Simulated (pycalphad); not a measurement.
All values are pycalphad results on the COST 507 light-alloy database (1999) (1 atm), not direct measurements. The database dates from 1999; later assessments differ in places, in temperatures and in the compounds included. Amounts are mole fractions of atoms.

**Question.** Give the equilibrium state of Al-41.98W (wt.%) at 1050 K.

**Answer.** AL5W, fraction 0.574, with 57.7 W wt.%; liquid, fraction 0.426, with 0.56 W wt.%.

**Question.** Give the equilibrium state of Al-41.98W (wt.%) at 900 K.

**Answer.** AL12W, fraction 0.787, with 36.2 W wt.%; AL5W, fraction 0.213, with 57.7 W wt.%.

Database names, with the compositions (at.%) that they take in these runs: AL5W: Al 83 W 17; AL12W: Al 92 W 8.
